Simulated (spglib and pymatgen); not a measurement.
Yb(GaSe$_{2}$)$_{2}$: one structure

```cif
data_Ga8Se16Yb4
_chemical_formula_sum 'Yb4 Ga8 Se16'
_space_group_name_H-M_alt 'Cccm'
_space_group_IT_number 66
_space_group_name_Hall '-C 2 2c'
_cell_length_a 6.33359
_cell_length_b 10.58182
_cell_length_c 10.66496
_cell_angle_alpha 90.000
_cell_angle_beta 90.000
_cell_angle_gamma 90.000
loop_
_atom_site_label
_atom_site_type_symbol
_atom_site_symmetry_multiplicity
_atom_site_Wyckoff_symbol
_atom_site_fract_x
_atom_site_fract_y
_atom_site_fract_z
_atom_site_occupancy
Yb1 Yb 4 b 0.00000 0.50000 0.25000 1
Ga1 Ga 8 l 0.00199 0.23583 0.00000 1
Se1 Se 8 l 0.22774 0.57479 0.00000 1
Se2 Se 8 k 0.25000 0.25000 0.17650 1
```

**Question.** Which lines does a powder of this crystal give with Mo Kα radiation (λ = 0.71073 Å)?

**Answer.** Simulated powder pattern, Mo Kα, λ = 0.71073 Å (kinematic, ideal powder, no thermal factors, no anomalous dispersion; the 30 strongest lines at most, above 1 %, up to 2θ = 45°):

| 2θ (°) | d (Å) | I/Imax (%) | hkl |
|---|---|---|---|
| 7.50 | 5.435 | 43 | (110) |
| 10.71 | 3.806 | 33 | (112) |
| 10.86 | 3.756 | 9.1 | (022) |
| 13.24 | 3.082 | 17 | (130) |
| 13.72 | 2.975 | 34 | (113) |
| 13.79 | 2.961 | 35 | (131) |
| 15.31 | 2.668 | 8.8 | (132) |
| 15.32 | 2.666 | 24 | (004) |
| 15.44 | 2.645 | 22 | (040) |
| 16.88 | 2.421 | 100 | (222) |
| 17.08 | 2.394 | 13 | (114) |
| 20.30 | 2.016 | 11 | (134) |
| 21.22 | 1.930 | 13 | (312) |
| 21.81 | 1.879 | 13 | (152) |
| 22.91 | 1.789 | 8.7 | (313) |
| 22.95 | 1.786 | 7.3 | (331) |
| 23.38 | 1.754 | 12 | (135) |
| 23.46 | 1.748 | 11 | (153) |
| 24.35 | 1.685 | 10 | (026) |
| 24.51 | 1.674 | 9.0 | (062) |
| 25.42 | 1.615 | 20 | (244) |
| 25.94 | 1.583 | 11 | (400) |
| 26.67 | 1.541 | 6.9 | (260) |
| 27.64 | 1.488 | 6.8 | (226) |
| 30.32 | 1.359 | 9.1 | (440)+(173) |
| 32.98 | 1.252 | 10 | (066) |
| 37.19 | 1.114 | 9.1 | (248) |
| 37.35 | 1.110 | 7.6 | (284) |
| 40.94 | 1.016 | 7.9 | (622)+(195) |
| 42.43 | 0.982 | 7.8 | (466) |

Coordinates from mp-1104171 of the Materials Project (computed, not measured). Analysis: spglib and pymatgen, 0.01 Å.
